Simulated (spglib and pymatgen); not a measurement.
# Ho₂InGe₂ structure problem

The cell below is in an arbitrary setting: basis, origin, orientation and order of atoms are not standard.

```cif
data_Ge4Ho4In2
_chemical_formula_sum 'Ge4 Ho4 In2'
_space_group_name_H-M_alt 'P 1'
_space_group_IT_number 1
_cell_length_a 10.42193
_cell_length_b 4.12973
_cell_length_c 7.36942
_cell_angle_alpha 90.000
_cell_angle_beta 45.000
_cell_angle_gamma 90.000
loop_
_space_group_symop_operation_xyz
  'x, y, z'
loop_
_atom_site_label
_atom_site_type_symbol
_atom_site_fract_x
_atom_site_fract_y
_atom_site_fract_z
_atom_site_occupancy
Ge1 Ge 0.60616 0.31491 0.23466 1
Ge2 Ge 0.86626 0.31491 0.47456 1
Ge3 Ge 0.10616 0.31491 0.99476 1
Ge4 Ge 0.36626 0.31491 0.23466 1
Ho1 Ho 0.16564 0.81491 0.23466 1
Ho2 Ho 0.80678 0.81491 0.23466 1
Ho3 Ho 0.66564 0.81491 0.87580 1
Ho4 Ho 0.30678 0.81491 0.59352 1
In1 In 0.98621 0.31491 0.73466 1
In2 In 0.48621 0.31491 0.73466 1
```

**Question.** What is the symmetry of this crystal? Give space group, standard cell and sites.

**Answer.** Tetragonal, point group 4/mmm, Pearson symbol tP10; the primitive cell holds 10 atoms. Sites, in one of the equivalent choices of origin:

Space group P4/mbm (No. 127); a = b = 7.369 Å, c = 4.130 Å, α = β = γ = 90.00°

```
atom  site  symmetry       x       y       z
----  ----  --------  ------  ------  ------
Ho      4h      m.2m  0.3206  0.1794  0.5000
In      2a     4/m..  0.0000  0.0000  0.0000
Ge      4g      m.2m  0.1200  0.3800  0.0000
```

The structure is the DFT-relaxed one (GGA, GGA+U or r2SCAN) of Materials Project entry mp-12434. Analysis: spglib and pymatgen, 0.01 Å.
